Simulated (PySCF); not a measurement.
Gas-phase reaction: GeCl₄ + 2 C ⇌ GeCl₂ + 2 CCl

Computed with PySCF and rigid-rotor harmonic-oscillator thermochemistry at 1 bar. † marks an energy on the PBE0/def2-TZVP geometry and frequencies; other levels use their own. MP2 freezes the core. 6-31G* has spherical d functions here. Open shells (unrestricted): C (multiplicity 3), CCl (multiplicity 2); the rest are closed-shell singlets. Spin-orbit splitting is ignored; it lowers the true energy and changes the entropy of C, CCl. B3LYP is the form with VWN-RPA correlation. Ge: all electrons, no relativistic terms. MP2 isn't extrapolated to the basis-set limit.

```csv
level,"ΔH°(298 K), kJ"
B3LYP/6-31G*,-275
B3LYP/def2-TZVP†,…
HF/6-31G*,…
M06-2X/def2-TZVP†,-202
MP2/def2-SVP†,…
MP2/def2-TZVPP†,-160
PBE/def2-SVP,…
PBE0/def2-QZVP†,-264
PBE0/def2-SVP†,-244
PBE0/def2-TZVP,-261
LDA/def2-TZVP†,-362
```

Problem. What belongs in the gaps?

Solution. 
- B3LYP/def2-TZVP†, ΔH°(298 K), kJ: -285
- HF/6-31G*, ΔH°(298 K), kJ: 1
- MP2/def2-SVP†, ΔH°(298 K), kJ: -134
- PBE/def2-SVP, ΔH°(298 K), kJ: -324
